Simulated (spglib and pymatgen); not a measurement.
# V2MoO8 structure problem

```
CELL_PARAMETERS angstrom
      9.48020    -1.82365     0.00000
      9.48020     1.82365     0.00000
     -0.01221     0.00000     4.15981
ATOMIC_POSITIONS crystal
  V  0.83700 0.83700 0.89100
  V  0.21540 0.21540 0.10040
  Mo 0.02670 0.02670 0.90610
  O  0.31720 0.31720 0.98930
  O  0.73460 0.73460 0.00390
  O  0.83750 0.83750 0.50630
  O  0.21350 0.21350 0.48490
  O  0.92790 0.92790 0.98730
  O  0.12450 0.12450 0.99300
  O  0.02660 0.02660 0.50010
  O  0.52590 0.52590 0.00270
```

Question: Compute the reciprocal basis b1, b2, b3 (a_i·b_j = 2π δ_ij).

Answer: rows in 1/Å:
```
 0.3314  -1.7227   0.0010
 0.3314   1.7227   0.0010
 0.0000   0.0000   1.5104
```

Zone volume 1.725 Å⁻³.

Question: How many irreducible k-points remain of a Γ-centred 10×10×8 mesh, with time reversal?

Answer: 227 of 800.

The structure is the DFT-relaxed one (GGA, GGA+U or r2SCAN) of Materials Project entry mp-1216790. Worked out with spglib and pymatgen to 0.01 Å.
